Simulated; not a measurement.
# Transmission past a defect: armchair graphene nanoribbon (N = 6, H edges), Ni in place of one C, part 3 of 4

What does the defect do to the conductance?

DFT PBE, plane waves, PAW; relaxation of a wire's period (the session's first sound run).

So far, conductance of the lead as this run defines it (G₀): step 3 (bands of the perfect wire) 9.4e-10.

## Step 4: Relaxation of the scattering region

This step: DFT PBE, plane waves, PAW; relaxation of a junction in a wire, ends held.

System of this step: armchair graphene nanoribbon (N = 6, H edges), Ni in place of one C. The cell holds 112 atoms: 83 C, 28 H and 1 Ni. Its edges and angles: a = 15.002 Å, b = 7.000 Å, c = 30.183 Å, α = 90.0°, β = 90.0°, γ = 90.0°. Regions: held atoms, 64 atoms (48 C and 16 H); free atoms, 48 atoms (35 C, 12 H and 1 Ni). Vacuum lies along a and b. The structure's axis is c.

48 atoms at the defect are free to relax, while 64 stay where the perfect wire has them, so that the ends still repeat as a lead. The cutoff is set under the files' recommended one to save time.

Contents of input.yaml:

```yaml
crystal:
  lattice:
    - [15.002, 0.0, 0.0]
    - [0.0, 7.0, 0.0]
    - [0.0, 0.0, 30.1827202293]
  atoms:
    - { symbol: C, position: [0.296865116, 0.5, 0.001011032] }
    - { symbol: C, position: [0.458616958, 0.5, 6.2146e-05] }
    - { symbol: C, position: [0.623195498, 0.5, 0.999758743] }
    - { symbol: C, position: [0.296865116, 0.5, 0.046608016] }
    - { symbol: C, position: [0.458616958, 0.5, 0.047556902] }
    - { symbol: C, position: [0.623195498, 0.5, 0.047860304] }
    - { symbol: H, position: [0.767085672, 0.5, 0.055454004] }
    - { symbol: H, position: [0.232914328, 0.5, 0.063593615] }
    - { symbol: C, position: [0.376804502, 0.5, 0.071187315] }
    - { symbol: C, position: [0.541383042, 0.5, 0.071490717] }
    - { symbol: C, position: [0.703134884, 0.5, 0.072439603] }
    - { symbol: C, position: [0.376804502, 0.5, 0.119288876] }
    - { symbol: C, position: [0.541383042, 0.5, 0.118985473] }
    - { symbol: C, position: [0.703134884, 0.5, 0.118036587] }
    - { symbol: H, position: [0.232914328, 0.5, 0.126882576] }
    - { symbol: H, position: [0.767085672, 0.5, 0.135022186] }
    - { symbol: C, position: [0.296865116, 0.5, 0.143868175] }
    - { symbol: C, position: [0.458616958, 0.5, 0.142919288] }
    - { symbol: C, position: [0.623195498, 0.5, 0.142615886] }
    - { symbol: C, position: [0.296865116, 0.5, 0.189465158] }
    - { symbol: C, position: [0.458616958, 0.5, 0.190414045] }
    - { symbol: C, position: [0.623195498, 0.5, 0.190717447] }
    - { symbol: H, position: [0.767085672, 0.5, 0.198311147] }
    - { symbol: H, position: [0.232914328, 0.5, 0.206450758] }
    - { symbol: C, position: [0.376804502, 0.5, 0.214044458] }
    - { symbol: C, position: [0.541383042, 0.5, 0.21434786] }
    - { symbol: C, position: [0.703134884, 0.5, 0.215296746] }
    - { symbol: C, position: [0.376804502, 0.5, 0.262146019] }
    - { symbol: C, position: [0.541383042, 0.5, 0.261842616] }
    - { symbol: C, position: [0.703134884, 0.5, 0.26089373] }
[... 76 atom lines left out ...]
    - { symbol: C, position: [0.703134884, 0.5, 0.929582461] }
    - { symbol: C, position: [0.376804502, 0.5, 0.976431733] }
    - { symbol: C, position: [0.541383042, 0.5, 0.976128331] }
    - { symbol: C, position: [0.703134884, 0.5, 0.975179444] }
    - { symbol: H, position: [0.232914328, 0.5, 0.984025433] }
    - { symbol: H, position: [0.767085672, 0.5, 0.992165043] }
magnetization:
  spin_polarized: true
kpoints:
  mp_grid: { grid: [1, 1, 1] }
scf:
  occupations: { method: fermi_dirac, width: 0.1 }
hamiltonian:
  xc: pbe
relax:
  constraints:
    - { sites: [0, 1, 2, 3, 4, 5, 6, 7, 8, 9, 10, 11, 12, 13, 14, 15, 16, 17, 18, 19, 20, 21, 22, 23, 24, 25, 26, 27, 28, 29, 30, 31, 80, 81, 82, 83, 84, 85, 86, 87, 88, 89, 90, 91, 92, 93, 94, 95, 96, 97, 98, 99, 100, 101, 102, 103, 104, 105, 106, 107, 108, 109, 110, 111] }
  f_tol: 0.06
  max_steps: 35
basis:
  ecutwfc: "350 eV"
```

The run is started by

```bash
$ dft run input.yaml --threads 4 --pin off --max-ram 16384MiB --backend cpu --events-out ev --progress --plain --runs-dir out
```

Numbers of over 12 decimals in the logs are rounded to 6 here.

The program printed:

```text
[...]
Crystal: 112 atoms, lattice volume = 3169.608 Å³
Basis set: ecut = 350 eV, 47165 PW (Γ), exchange–correlation on 192×90×384 points (8 copies of the dense FFT grid, shifted against one another)
Bands: 302, of which v1, the nominal top of the filled ones, is band 189 counted from 1 (188 counted from 0)
Symmetry: 1 space group operations
[...]
k-points: 1
[...]
Starting moments: Σ|m| = 1 μB on 1 of 112 sites
[...]
SCF iter   1: F=—  HF=-27163.336802 eV  |F-HF|=—  |Δ(HF+E_count)|=         —  Δρ=3.73e-2 (↑3.73e-2 ↓3.59e-2)  dr2=1.70e2  dr2_m=1.23e0  M=0.045 μB ∫|m|=0.332 μB  β_m=0.30  ethr=3.10e-3  ⟨swp⟩=6.0  Hψ=2807  notcnv=0  defer=118
[...]
spin=Collinear: Resta preconditioning applied to the charge; magnetization (m = ρ↑ − ρ↓) channel mixes plain (no charge-response kernel on spin).
SCF iter   2: F=—  HF=-27120.878932 eV  |F-HF|=—  |Δ(HF+E_count)|=    4.25e1  Δρ=2.51e-2 (↑2.24e-2 ↓2.51e-2)  dr2=6.51e1  dr2_m=5.87e-1  M=0.387 μB ∫|m|=0.433 μB  β_m=0.30  ethr=3.10e-3  ⟨swp⟩=3.0  Hψ=1160  notcnv=0  defer=174
[...]
spin=Collinear: LDOS preconditioning applied to the charge; magnetization (m = ρ↑ − ρ↓) channel mixes plain (no charge-response kernel on spin).
SCF iter   3: F=—  HF=-27101.202688 eV  |F-HF|=—  |Δ(HF+E_count)|=    1.97e1  Δρ=1.59e-2 (↑1.11e-2 ↓1.59e-2)  dr2=3.00e1  dr2_m=3.34e-1  M=0.550 μB ∫|m|=0.570 μB  β_m=0.30  ethr=3.10e-3  ⟨swp⟩=4.0  Hψ=1586  notcnv=0  defer=182
[...]
SCF iter   9: F=—  HF=-27098.290061 eV  |F-HF|=—  |Δ(HF+E_count)|=   1.17e-2  Δρ=8.89e-4 (↑8.25e-4 ↓8.89e-4)  dr2=3.90e-2  dr2_m=1.94e-2  M=0.003 μB ∫|m|=0.057 μB  β_m=0.30  ethr=1.51e-5  ⟨swp⟩=4.0  Hψ=702  notcnv=0  defer=180
[...]
spin-set hold released at iteration 9 (site moments contracting): the magnetisation degrees of freedom join the quasi-Newton model from the next iteration; the mixer history was flushed
SCF iter  10: F=—  HF=-27098.287184 eV  |F-HF|=—  |Δ(HF+E_count)|=   2.88e-3  Δρ=6.88e-4 (↑6.88e-4 ↓6.15e-4)  dr2=2.59e-3  dr2_m=1.14e-2  M=0.001 μB ∫|m|=0.046 μB  β_m=0.45  ethr=1.03e-5  ⟨swp⟩=1.5  Hψ=605  notcnv=0  defer=180
[...]
SCF iter  17: F=-27098.293033 eV  HF=-27098.293032 eV  |F-HF|=4.05e-7  |Δ(HF+E_count)|=   5.75e-6  Δρ=4.00e-6 (↑2.79e-6 ↓4.00e-6)  dr2=5.16e-7  dr2_m=2.50e-7  M=-0.000 μB ∫|m|=0.002 μB  ethr=6.36e-10  ⟨swp⟩=2.0  Hψ=990  notcnv=0
WARN: the starting moments were not kept: the SCF closed with an absolute magnetisation of 2.3e-3 μB, where they sum to 1 μB in size (1 site). That is at most 0.1 of that sum. Measured as dr2_m measures the in/out step, that magnetisation stands 1.7e-7 eV from none, at or under the dr2_threshold of 9.0e-5 eV: it is no larger than a step whose dr2_m would equal this threshold. The system may hold no moment; this SCF s [...]
SCF 1 converged in 17 iterations: F = -27098.293033 eV  dr2 = 5.16e-7
[...]
relax step   1: F+E_penalty+E_count = -27098.29303277 eV  Δ(F+E_penalty+E_count) = +0.000e0 eV  max|allowed force component| = 1.198e1 eV/Å  Δτ_max = 0.0000 Å  (17 SCF iters, dr2 threshold 9.00e-5 eV, accepted)
[...]
Starting moments: Σ|m| = 1 μB on 1 of 112 sites; this step starts from the density that it was given
[...]
SCF iter  10: F=-27100.815820 eV  HF=-27100.815820 eV  |F-HF|=1.47e-7  |Δ(HF+E_count)|=   4.92e-7  Δρ=3.49e-6 (↑3.49e-6 ↓3.19e-6)  dr2=5.93e-7  dr2_m=2.17e-7  M=0.000 μB ∫|m|=0.001 μB  ethr=1.23e-9  ⟨swp⟩=1.0  Hψ=1342  notcnv=0
the starting moments were not kept: the SCF closed with an absolute magnetisation of 7.9e-4 μB, where they sum to 1 μB in size (1 site). That is at most 0.1 of that sum. Measured as dr2_m measures the in/out step, that magnetisation stands 4.4e-8 eV from none, at or under the dr2_threshold of 1.0e-4 eV: it is no larger than a step whose dr2_m would equal this threshold.
SCF 2 converged in 10 iterations: F = -27100.815820 eV  dr2 = 5.93e-7
[...]
relax step   2: F+E_penalty+E_count = -27100.81581970 eV  Δ(F+E_penalty+E_count) = -2.523e0 eV  max|allowed force component| = 7.130e0 eV/Å  Δτ_max = 0.1582 Å  (10 SCF iters, dr2 threshold 1.00e-4 eV, accepted)
SCF iter   1: F=—  HF=-27101.823797 eV  |F-HF|=—  |Δ(HF+E_count)|=         —  Δρ=5.79e-3 (↑5.54e-3 ↓5.79e-3)  dr2=1.02e0  dr2_m=5.43e-1  M=0.002 μB ∫|m|=0.080 μB  β_m=0.30  ethr=1.31e-3  ⟨swp⟩=4.5  Hψ=1885  notcnv=0  defer=124
[...]
SCF iter  10: F=-27102.187376 eV  HF=-27102.187376 eV  |F-HF|=1.33e-8  |Δ(HF+E_count)|=   1.98e-6  Δρ=4.07e-6 (↑3.67e-6 ↓4.07e-6)  dr2=7.47e-7  dr2_m=3.42e-7  M=0.000 μB ∫|m|=0.001 μB  ethr=1.54e-9  ⟨swp⟩=1.0  Hψ=1414  notcnv=0
[...]
SCF 3 converged in 10 iterations: F = -27102.187376 eV  dr2 = 7.47e-7
relax step   3: F+E_penalty+E_count = -27102.18737584 eV  Δ(F+E_penalty+E_count) = -1.372e0 eV  max|allowed force component| = 2.473e0 eV/Å  Δτ_max = 0.1946 Å  (10 SCF iters, dr2 threshold 1.00e-4 eV, accepted)
[...]
relax step   4: F+E_penalty+E_count = -27102.37622459 eV  Δ(F+E_penalty+E_count) = -1.888e-1 eV  max|allowed force component| = 1.506e0 eV/Å  Δτ_max = 0.2000 Å  (10 SCF iters, dr2 threshold 1.00e-4 eV, accepted)
[...]
relax step   5: F+E_penalty+E_count = -27102.49638040 eV  Δ(F+E_penalty+E_count) = -1.202e-1 eV  max|allowed force component| = 3.692e-1 eV/Å  Δτ_max = 0.1931 Å  (10 SCF iters, dr2 threshold 1.00e-4 eV, accepted)
[...]
relax step   6: F+E_penalty+E_count = -27102.51723893 eV  Δ(F+E_penalty+E_count) = -2.086e-2 eV  max|allowed force component| = 2.202e-1 eV/Å  Δτ_max = 0.0790 Å  (11 SCF iters, dr2 threshold 8.52e-6 eV, accepted)
[...]
relax step   7: F+E_penalty+E_count = -27102.53007208 eV  Δ(F+E_penalty+E_count) = -1.283e-2 eV  max|allowed force component| = 2.159e-1 eV/Å  Δτ_max = 0.1458 Å  (16 SCF iters, accepted)
[...]
relax step   8: F+E_penalty+E_count = -27102.53671298 eV  Δ(F+E_penalty+E_count) = -6.641e-3 eV  max|allowed force component| = 8.981e-2 eV/Å  Δτ_max = 0.0955 Å  (8 SCF iters, dr2 threshold 1.66e-5 eV, accepted)
[...]
relax step   9: F+E_penalty+E_count = -27102.54141665 eV  Δ(F+E_penalty+E_count) = -4.704e-3 eV  max|allowed force component| = 6.037e-2 eV/Å  Δτ_max = 0.1215 Å  (15 SCF iters, accepted)
[...]
atom   8  H     -0.03553818     0.00010273     0.01686198
  atom   9  C      0.00203368     0.00055002    -0.03752935
  atom  10  C      0.00973407    -0.00120313    -0.00570693
  atom  11  C     -0.03601860     0.00087888    -0.03123655
  atom  12  C      0.00363071     0.00109531     0.03648038
  atom  13  C      0.00721037    -0.00241752     0.00260979
  atom  14  C     -0.03320494     0.00046628     0.02775115
  atom  15  H     -0.03483319     0.00057343    -0.01698269
  atom  16  H      0.03488926    -0.00125572     0.01734231
  atom  17  C      0.03214305     0.00163652    -0.03492091
  atom  18  C     -0.00700660     0.00376186    -0.01771254
  atom  19  C     -0.00290399     0.00988462    -0.00985991
  atom  20  C      0.03464716    -0.00385624     0.03999979
  atom  21  C     -0.00510535    -0.01227837     0.01430192
  atom  22  C     -0.00669470     0.02599217    -0.00198746
  atom  23  H      0.03575865    -0.02958789    -0.02227093
  atom  24  H     -0.03756407    -0.00079825     0.01619873
  atom  25  C      0.00278708    -0.01843042    -0.04404892
  atom  26  C      0.00085782    -0.10351363    -0.00085948
  atom  27  C     -0.01624840    -0.08418254    -0.03191588
  atom  28  C      0.05287246    -0.01810987     0.04866935
  atom  29  C      0.00010407     0.18100508    -0.18952968
  atom  30  C      0.03477280     0.10536870    -0.16017048
  atom  31  H     -0.00017556    -0.01358779     0.01742106
  atom  32  H      0.02090950    -0.01946934     0.00821526
  atom  33  C     -0.00036105    -0.00185049    -0.00751389
  atom  34  C      0.00118398    -0.00393845    -0.00535441
  atom  35  C      0.00041134    -0.00393387    -0.00066324
  atom  36  C     -0.00381596     0.00046434     0.00504753
  atom  37  C     -0.00261047     0.00742073     0.00810575
  atom  38  C      0.02753647     0.00669601     0.00968916
  atom  39  H     -0.03559079    -0.00113159    -0.00404445
  atom  40  H     -0.00100700    -0.00225950    -0.00177698
[...]
atom 101  C     -0.00976427    -0.00108410     0.01438286
  atom 102  C     -0.00269075     0.00040965     0.03177301
  atom 103  H      0.03505496     0.00015975    -0.01728638
  atom 104  H     -0.03512272    -0.00003747     0.01705178
  atom 105  C      0.00258632     0.00008872    -0.03651220
  atom 106  C      0.01029208     0.00006252    -0.01022117
  atom 107  C     -0.03612646     0.00008120    -0.03448933
  atom 108  C      0.00297508     0.00001578     0.03616295
  atom 109  C      0.00930363    -0.00001994     0.00984025
  atom 110  C     -0.03536733    -0.00021359     0.03378142
  atom 111  H     -0.03500381    -0.00000416    -0.01714865
  atom 112  H      0.03498740    -0.00003132     0.01724815
  max |Σ_I F_I| component: 2.37e-4 eV/Å
--- Relaxed structure (10 steps of the walk, 10 accepted, 0 SCFs on fresh bases) ---
  F+E_penalty+E_count = -27102.54299998 eV   max|allowed force component| = 4.289e-2 eV/Å
  atoms:
    - { symbol: C, position: [0.296865, 0.5, 0.001011032] }
    - { symbol: C, position: [0.458617, 0.5, 6.2146e-5] }
    - { symbol: C, position: [0.623195, 0.5, 0.999758743] }
    - { symbol: C, position: [0.296865, 0.5, 0.046608016] }
    - { symbol: C, position: [0.458617, 0.5, 0.047556902] }
    - { symbol: C, position: [0.623195, 0.5, 0.047860] }
    - { symbol: H, position: [0.767085672, 0.5, 0.055454004] }
    - { symbol: H, position: [0.232914, 0.5, 0.063593615] }
    - { symbol: C, position: [0.376805, 0.5, 0.071187315] }
    - { symbol: C, position: [0.541383, 0.5, 0.071491] }
    - { symbol: C, position: [0.703135, 0.5, 0.072440] }
    - { symbol: C, position: [0.376805, 0.5, 0.119288876] }
    - { symbol: C, position: [0.541383, 0.5, 0.118985] }
    - { symbol: C, position: [0.703135, 0.5, 0.118037] }
    - { symbol: H, position: [0.232914, 0.5, 0.126882576] }
    - { symbol: H, position: [0.767085672, 0.5, 0.135022186] }
    - { symbol: C, position: [0.296865, 0.5, 0.143868] }
    - { symbol: C, position: [0.458617, 0.5, 0.142919288] }
    - { symbol: C, position: [0.623195, 0.5, 0.142615886] }
    - { symbol: C, position: [0.296865, 0.5, 0.189465158] }
    - { symbol: C, position: [0.458617, 0.5, 0.190414] }
    - { symbol: C, position: [0.623195, 0.5, 0.190717447] }
    - { symbol: H, position: [0.767085672, 0.5, 0.198311147] }
    - { symbol: H, position: [0.232914, 0.5, 0.206451] }
    - { symbol: C, position: [0.376805, 0.5, 0.214044458] }
    - { symbol: C, position: [0.541383, 0.5, 0.21434786] }
    - { symbol: C, position: [0.703135, 0.5, 0.215296746] }
    - { symbol: C, position: [0.376805, 0.5, 0.262146019] }
    - { symbol: C, position: [0.541383, 0.5, 0.261842616] }
    - { symbol: C, position: [0.703135, 0.5, 0.26089373] }
    - { symbol: H, position: [0.232914, 0.5, 0.269739719] }
    - { symbol: H, position: [0.767085672, 0.5, 0.277879329] }
    - { symbol: C, position: [0.296948, 0.499365, 0.286742] }
    - { symbol: C, position: [0.458758, 0.501864, 0.285743] }
    - { symbol: C, position: [0.623213, 0.505432, 0.285271] }
    - { symbol: C, position: [0.297273, 0.499241, 0.332373] }
    - { symbol: C, position: [0.459231, 0.506988, 0.333189] }
    - { symbol: C, position: [0.623772, 0.522843, 0.332955] }
    - { symbol: H, position: [0.767331, 0.557905, 0.338917] }
    - { symbol: H, position: [0.233459, 0.500142, 0.349572] }
    - { symbol: C, position: [0.377456, 0.502738, 0.356732] }
    - { symbol: C, position: [0.542291, 0.521823, 0.356947] }
    - { symbol: C, position: [0.703976, 0.549224, 0.356452] }
    - { symbol: C, position: [0.377593, 0.507578, 0.404793] }
    - { symbol: C, position: [0.542967, 0.538458, 0.404048] }
    - { symbol: C, position: [0.705126, 0.570415, 0.401715] }
    - { symbol: H, position: [0.235429, 0.464391, 0.412838] }
    - { symbol: H, position: [0.768198, 0.596569, 0.418648] }
    - { symbol: C, position: [0.298414, 0.490357, 0.429747] }
    - { symbol: C, position: [0.459449, 0.531230, 0.428105] }
    - { symbol: C, position: [0.625746, 0.560266, 0.426861] }
    - { symbol: C, position: [0.297382, 0.501534, 0.475347] }
[...]
- { symbol: H, position: [0.760190, 0.439343, 0.482034] }
    - { symbol: H, position: [0.234039, 0.483896, 0.492555] }
[...]
- { symbol: Ni, position: [0.542177, 0.688853, 0.500266] }
[...]
- { symbol: H, position: [0.232786, 0.533844, 0.555548] }
    - { symbol: H, position: [0.758622, 0.406318, 0.561785] }
[...]
- { symbol: H, position: [0.766353, 0.487511, 0.626236] }
    - { symbol: H, position: [0.231787, 0.521901, 0.635310] }
[...]
- { symbol: H, position: [0.232883, 0.500500, 0.698279] }
    - { symbol: H, position: [0.767154, 0.490773, 0.706374] }
[...]
- { symbol: H, position: [0.767085672, 0.5, 0.769739719] }
    - { symbol: H, position: [0.232914, 0.5, 0.777879] }
[...]
- { symbol: H, position: [0.232914, 0.5, 0.84116829] }
    - { symbol: H, position: [0.767085672, 0.5, 0.849308] }
    - { symbol: C, position: [0.296865, 0.5, 0.858153889] }
    - { symbol: C, position: [0.458617, 0.5, 0.857205] }
    - { symbol: C, position: [0.623195, 0.5, 0.856901601] }
    - { symbol: C, position: [0.296865, 0.5, 0.903750873] }
    - { symbol: C, position: [0.458617, 0.5, 0.904699759] }
    - { symbol: C, position: [0.623195, 0.5, 0.905003161] }
    - { symbol: H, position: [0.767085672, 0.5, 0.912596861] }
    - { symbol: H, position: [0.232914, 0.5, 0.920736] }
    - { symbol: C, position: [0.376805, 0.5, 0.928330172] }
    - { symbol: C, position: [0.541383, 0.5, 0.928634] }
    - { symbol: C, position: [0.703135, 0.5, 0.929582461] }
    - { symbol: C, position: [0.376805, 0.5, 0.976431733] }
    - { symbol: C, position: [0.541383, 0.5, 0.976128331] }
    - { symbol: C, position: [0.703135, 0.5, 0.975179444] }
    - { symbol: H, position: [0.232914, 0.5, 0.984025433] }
    - { symbol: H, position: [0.767085672, 0.5, 0.992165043] }
[key lines of the parts left out:]
SCF converged after 10 iterations
Magnetization: 0.0000 μB (189.0000 up, 189.0000 down)
Free energy (F): -27102.543000 eV
Fermi energy:    -1.066029 eV
```

Elapsed: 6.8 min, on 4 threads of Arm Neoverse V1, shared host; peak memory 4 GiB.

Step by step:

```
step  energy less that of the first step (eV)  largest force component (eV/Å)
   1                                   0.0000                         11.9773
   2                                  -2.5228                          7.1298
   3                                  -3.8943                          2.4728
   4                                  -4.0832                          1.5056
   5                                  -4.2033                          0.3692
   6                                  -4.2242                          0.2202
   7                                  -4.2370                          0.2159
   8                                  -4.2437                          0.0898
   9                                  -4.2484                          0.0604
  10                                  -4.2500                          0.0429
```

The atoms that moved most (Å):

```
atom      dx      dy      dz  length
Ni58   0.012   0.822   0.006   0.822
 H48   0.017   0.676  -0.063   0.679
 H64  -0.127  -0.656  -0.055   0.670
 C54   0.167   0.499  -0.065   0.530
 C46   0.030   0.493  -0.061   0.498
 C61   0.018   0.447   0.135   0.467
 H55  -0.103  -0.425  -0.060   0.441
 C51   0.038   0.422  -0.044   0.426
```

Numbers from this step:

| Quantity | Value |
| --- | --- |
| energy at zero smearing | -27102.5242 eV |

The largest force component on a free atom ends at 0.043 eV/Å, under the limit of 0.06. Ni ends nearest to C at 1.79 Å, C at 1.79 Å and C at 1.81 Å. 3 atoms of the wire itself, hydrogen apart, moved by over 0.45 Å, up to 0.53 Å.

(Part 3 of 4 ends here.)

[Logs are printed without paths, hosts, clocks, repeated set-up lines and the standing remarks that a program may print on its own settings, such as how far it seeks lower states.]

[Hosts, paths, dates, database ids (printed as entryN), source tags and the programs' standing remarks are cut or masked in the printed files.]
